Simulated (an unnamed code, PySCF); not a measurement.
Gas-phase reaction in SMILES: O=C1CC(F)C1 [3-fluorocyclobutan-1-one] + 6 C (CH4) -> C=O (CH2O) [formaldehyde] + 4 CC (C2H6) [ethane] + CF (CH3F)
Structures are relaxed separately at B3LYP-D3(BJ)/def2-TZVP in the unnamed code, one conformer each, not searched for the lowest. Frequencies are from the unnamed code or PySCF.
Geometry of the first species:
SMILES: FC1CC(C1)=O
```xyz
11

O      1.4156     1.8265     0.0167
C      0.6833     0.8831     0.0023
C      0.8879    -0.6179    -0.2294
C     -0.6449    -0.7395    -0.3775
F     -1.2229    -1.6932     0.4459
C     -0.8365     0.7155     0.1046
H      1.2403    -1.1215     0.6738
H      1.5163    -0.9040    -1.0716
H     -0.9887    -0.9296    -1.3933
H     -1.4467     1.3872    -0.4977
H     -1.1774     0.7480     1.1421
```

Property: bond separation energy (enthalpy at 298 K, with B3LYP-D3(BJ) rigid-rotor harmonic-oscillator terms), in kcal/mol. Cores are frozen in the correlated levels unless marked. Spin-orbit coupling is left out. Non-relativistic. Basis-set limits of correlation are two-point, X^-3; Hartree-Fock from the larger set. The bracket is a focal-point correction in the basis named.

RI-MP2/CBS(cc-pVTZ,cc-pVQZ)+[CCSD(T)-MP2]/cc-pVTZ (unnamed code) gives 11.3 kcal/mol.

### Question
Another calculation gave 15.4 kcal/mol. Which level was it?
A. TPSSh/def2-TZVPD (PySCF)
B. r2SCAN/def2-TZVPD (unnamed code)
C. BHLYP/def2-TZVPD (unnamed code)

### Answer
B, r2SCAN/def2-TZVPD (unnamed code). The others give 12.1 (TPSSh), 9.2 (BHLYP) kcal/mol.
